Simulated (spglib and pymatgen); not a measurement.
Space group Pnma (No. 62); a = 7.4126 Å, b = 4.5805 Å, c = 7.9564 Å, α = β = γ = 90.00°

| atom | site | symmetry | x | y | z |
|---|---|---|---|---|---|
| Nd | 4c | .m. | 0.0151 | 0.2500 | 0.6920 |
| Sb | 4c | .m. | 0.1758 | 0.2500 | 0.0868 |
| Ir | 4c | .m. | 0.2984 | 0.2500 | 0.4095 |

The cell is strained by -2 % along [010]; perpendicular directions and fractional coordinates are kept.

Q: What space group results, and how do the sites split?

A: Orthorhombic, point group mmm (order 8, from 8), Pearson symbol oP12. Sites in one of the equivalent settings:

Space group Pnma (No. 62); a = 7.413 Å, b = 4.489 Å, c = 7.956 Å, α = β = γ = 90.00°

```tsv
atom	site	symmetry	x	y	z
Nd	4c	.m.	0.0151	0.2500	0.6920
Sb	4c	.m.	0.1758	0.2500	0.0868
Ir	4c	.m.	0.2984	0.2500	0.4095
```

The structure is the DFT-relaxed one (GGA, GGA+U or r2SCAN) of Materials Project entry mp-1209911. By spglib and pymatgen, symprec 0.01 Å.
